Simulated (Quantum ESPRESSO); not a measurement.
# A self-consistent single point of Fe2LuB2 (I4/mmm, 5 atoms in the cell) with Quantum ESPRESSO

Method of the run: PBEsol, PSlibrary ultrasoft (PBE) pseudopotentials (plane waves; Quantum ESPRESSO 7.5).

Input as run:

```fortran
&CONTROL
    calculation = 'scf'
    prefix = 'pwscf'
    outdir = './tmp/'
    pseudo_dir = './'
    verbosity = 'high'
    tprnfor = .true.
    tstress = .true.
/
&SYSTEM
    ibrav = 0
    nat = 5
    ntyp = 3
    ecutwfc = 55
    ecutrho = 440
    occupations = 'smearing'
    smearing = 'gauss'
    degauss = 0.0036749
    nspin = 2
    starting_magnetization(1) = 0.500
    input_dft = 'pbesol'
/
&ELECTRONS
    conv_thr = 1.0d-10
    mixing_beta = 0.4
/
ATOMIC_SPECIES
Fe    55.8450  Fe.pbe-n-rrkjus_psl.1.0.0.UPF
Lu   174.9668  Lu.pbe-spdn-rrkjus_psl.1.0.0.UPF
B     10.8100  B.pbe-n-rrkjus_psl.1.0.0.UPF
ATOMIC_POSITIONS {angstrom}
Fe    0.0000000000    1.7495000000    2.3220000000
Fe    1.7495000000    0.0000000000    2.3220000000
Lu    0.0000000000    0.0000000000    0.0000000000
B     0.0000000000    0.0000000000    3.4830000000
B     0.0000000000    0.0000000000    5.8050000000
K_POINTS {automatic}
7 7 7  0 0 0
CELL_PARAMETERS {angstrom}
  -1.7495000000     1.7495000000     4.6440000000
   1.7495000000    -1.7495000000     4.6440000000
   1.7495000000     1.7495000000    -4.6440000000
```

The program printed (abridged):

```
     file Fe.pbe-n-rrkjus_psl.1.0.0.UPF: wavefunction(s)  3D renormalized
     file Lu.pbe-spdn-rrkjus_psl.1.0.0.UPF: wavefunction(s)  5P renormalized
     file B.pbe-n-rrkjus_psl.1.0.0.UPF: wavefunction(s)  2S renormalized

     Message from routine setup:
     using ibrav=0 with symmetry is DISCOURAGED, use correct ibrav instead
     G-vector sticks info
     --------------------
     sticks:   dense  smooth     PW     G-vecs:    dense   smooth      PW
     Sum        2885    1439    443                59819    21081    3615

     bravais-lattice index     =            0
     lattice parameter (alat)  =       9.9437  a.u.
     unit-cell volume          =     383.6867 (a.u.)^3
     number of atoms/cell      =            5
     number of atomic types    =            3
     number of electrons       =        33.00
     number of Kohn-Sham states=           21
     kinetic-energy cutoff     =      55.0000  Ry
     charge density cutoff     =     440.0000  Ry
     scf convergence threshold =      1.0E-10
     mixing beta               =       0.4000
     number of iterations used =            8  plain     mixing
     Exchange-correlation= PBESOL
                           (   1   4  10   8   0   0   0)

     crystal axes: (cart. coord. in units of alat)
               a(1) = (  -0.332481   0.332481   0.882561 )
               a(2) = (   0.332481  -0.332481   0.882561 )
               a(3) = (   0.332481   0.332481  -0.882561 )

     reciprocal axes: (cart. coord. in units 2 pi/alat)
               b(1) = (  0.000000  1.503847  0.566533 )
               b(2) = (  1.503847  0.000000  0.566533 )
               b(3) = (  1.503847  1.503847  0.000000 )

     ./Fe.pbe-n-rrkjus_psl.1.0.0.UPF
     Pseudo is Ultrasoft + core correction, Zval =  8.0
     Using radial grid of 1191 points,  6 beta functions with:
     Q(r) pseudized with 0 coefficients

     ./Lu.pbe-spdn-rrkjus_psl.1.0.0.UPF
   [... lines left out ...]
         4        B      tau(   4) = (   0.0000000   0.0000000   0.6619205  )
         5        B      tau(   5) = (   0.0000000   0.0000000   1.1032008  )

   Crystallographic axes

     site n.     atom                  positions (cryst. coord.)
         1        Fe     tau(   1) = (  0.7500000  0.2500000  0.5000000  )
         2        Fe     tau(   2) = (  0.2500000  0.7500000  0.5000000  )
         3        Lu     tau(   3) = (  0.0000000  0.0000000  0.0000000  )
         4        B      tau(   4) = (  0.3750000  0.3750000  0.0000000  )
         5        B      tau(   5) = (  0.6250000  0.6250000  0.0000000  )

     number of k points=    40  Gaussian smearing, width (Ry)=  0.0037
                       cart. coord. in units 2pi/alat
        k(    1) = (   0.0000000   0.0000000   0.0000000), wk =   0.0029155
        k(    2) = (   0.2148353   0.2148353   0.0000000), wk =   0.0116618
        k(    3) = (   0.4296706   0.4296706   0.0000000), wk =   0.0116618
   [... 37 lines left out ...]

     Dense  grid:    59819 G-vectors     FFT dimensions: (  72,  72,  72)

     Smooth grid:    21081 G-vectors     FFT dimensions: (  48,  48,  48)

     Initial potential from superposition of free atoms

     starting charge      32.9827, renormalised to      33.0000
     Self-consistent Calculation

     iteration #  1     ecut=    55.00 Ry     beta= 0.40
     Davidson diagonalization with overlap

---- Real-time Memory Report at c_bands before calling an iterative solver
           262 MiB given to the printing process from OS
           150 MiB allocation reported by mallinfo(arena+hblkhd)
------------------
     ethr =  1.00E-02,  avg # of iterations =  2.0

     total energy              =    -258.55481701 Ry
     estimated scf accuracy    <       1.41458205 Ry

     total magnetization       =     4.03 Bohr mag/cell
     absolute magnetization    =     4.54 Bohr mag/cell

     iteration #  2     ecut=    55.00 Ry     beta= 0.40
     Davidson diagonalization with overlap

---- Real-time Memory Report at c_bands before calling an iterative solver
           355 MiB given to the printing process from OS
           180 MiB allocation reported by mallinfo(arena+hblkhd)
------------------
     ethr =  4.29E-03,  avg # of iterations =  2.8

     total energy              =    -258.29570776 Ry
   [... lines left out ...]
           191 MiB allocation reported by mallinfo(arena+hblkhd)
------------------
     ethr =  1.87E-12,  avg # of iterations =  5.8

     total energy              =    -259.20016093 Ry
     estimated scf accuracy    <          1.4E-10 Ry

     total magnetization       =     2.16 Bohr mag/cell
     absolute magnetization    =     2.69 Bohr mag/cell

     iteration # 18     ecut=    55.00 Ry     beta= 0.40
     Davidson diagonalization with overlap

---- Real-time Memory Report at c_bands before calling an iterative solver
           372 MiB given to the printing process from OS
           191 MiB allocation reported by mallinfo(arena+hblkhd)
------------------
     ethr =  4.13E-13,  avg # of iterations =  3.2

     Magnetic moment per site  (integrated on atomic sphere of radius R)
     atom   1 (R=0.165)  charge=  5.7077  magn=  1.1281
     atom   2 (R=0.165)  charge=  5.7077  magn=  1.1281
     atom   3 (R=0.214)  charge=  8.5644  magn= -0.0238
     atom   4 (R=0.165)  charge=  1.9209  magn= -0.0711
     atom   5 (R=0.165)  charge=  1.9209  magn= -0.0711
     End of self-consistent calculation

 ------ SPIN UP ------------

          k = 0.0000 0.0000 0.0000 (  2621 PWs)   bands (ev):

   -41.9760 -12.8064 -12.7295 -12.7295   2.4017   6.4101   7.1912   9.2486
     9.2486   9.4806  10.3312  11.3888  11.3888  11.8295  12.1072  12.5043
    12.7595  12.7595  13.2019  13.5816  16.6712

     occupation numbers
     1.0000   1.0000   1.0000   1.0000   1.0000   1.0000   1.0000   1.0000
     1.0000   1.0000   1.0000   1.0000   1.0000   1.0000   1.0000   1.0000
     0.9921   0.9921   0.0000   0.0000   0.0000

          k = 0.2148 0.2148 0.0000 (  2629 PWs)   bands (ev):

   -41.9725 -12.7950 -12.7832 -12.7748   2.9365   6.4901   7.6846   8.7384
     9.4533   9.7450  10.0591  10.5552  11.6912  11.7429  12.1275  12.1380
    12.2205  12.7748  13.1884  14.0407  14.8460

     occupation numbers
     1.0000   1.0000   1.0000   1.0000   1.0000   1.0000   1.0000   1.0000
     1.0000   1.0000   1.0000   1.0000   1.0000   1.0000   1.0000   1.0000
     1.0000   0.9763   0.0000   0.0000   0.0000

   [... 38 blocks of this kind left out ...]

 ------ SPIN DOWN ----------

          k = 0.0000 0.0000 0.0000 (  2621 PWs)   bands (ev):

   -41.9873 -12.8231 -12.7476 -12.7476   2.4010   6.7366   7.3531   9.9400
     9.9400  10.2874  10.7554  11.9216  11.9216  12.7261  12.7863  13.1661
    13.3955  13.3955  14.0002  14.6615  17.0242

     occupation numbers
     1.0000   1.0000   1.0000   1.0000   1.0000   1.0000   1.0000   1.0000
     1.0000   1.0000   1.0000   1.0000   1.0000   0.9996   0.9511   0.0000
     0.0000   0.0000   0.0000   0.0000   0.0000

          k = 0.2148 0.2148 0.0000 (  2629 PWs)   bands (ev):

   -41.9838 -12.8116 -12.8015 -12.7931   2.9344   6.7495   7.8574   9.2821
    10.0681  10.5656  10.7169  10.8015  12.2181  12.7237  12.8477  13.2114
    13.2293  13.3002  13.7325  14.9055  15.1674

     occupation numbers
     1.0000   1.0000   1.0000   1.0000   1.0000   1.0000   1.0000   1.0000
     1.0000   1.0000   1.0000   1.0000   1.0000   0.9997   0.4681   0.0000
     0.0000   0.0000   0.0000   0.0000   0.0000

   [... 38 blocks of this kind left out ...]

   [... lines left out ...]
     the Fermi energy is    12.8448 ev
!    total energy              =    -259.20016093 Ry
   [... lines left out ...]
     smearing contrib. (-TS)   =      -0.00040610 Ry
     internal energy E=F+TS    =    -259.19975483 Ry

     The total energy is F=E-TS. E is the sum of the following terms:
     one-electron contribution =      -4.38622138 Ry
     hartree contribution      =      31.66457970 Ry
     xc contribution           =    -122.38267181 Ry
     ewald contribution        =    -164.09544134 Ry

     total magnetization       =     2.16 Bohr mag/cell
     absolute magnetization    =     2.69 Bohr mag/cell

     convergence has been achieved in  18 iterations

     Forces acting on atoms (cartesian axes, Ry/au):

     atom    1 type  1   force =     0.00000000    0.00000000    0.00000000
     atom    2 type  1   force =     0.00000000    0.00000000    0.00000000
     atom    3 type  2   force =    -0.00000000   -0.00000000    0.00000000
     atom    4 type  3   force =     0.00000000    0.00000000   -0.00748458
     atom    5 type  3   force =     0.00000000    0.00000000    0.00748458

     Total force =     0.010585     Total SCF correction =     0.000007

          total   stress  (Ry/bohr**3)                   (kbar)     P=      -99.95
  -0.00067889   0.00000000   0.00000000          -99.87        0.00        0.00
   0.00000000  -0.00067889   0.00000000            0.00      -99.87        0.00
   0.00000000   0.00000000  -0.00068063            0.00        0.00     -100.12

   JOB DONE.
```

The run converged in 18 iterations.

The starting cell comes from a database of published, mostly measured structures (it also holds non-ambient and calculated ones), without a prior relaxation at this level. The magnetic order is the one reached from the typed start; others were not searched systematically. With a pressure of about -10 GPa the cell is away from its equilibrium volume at this level.

Cost on one core of a shared machine: roughly 4 min.
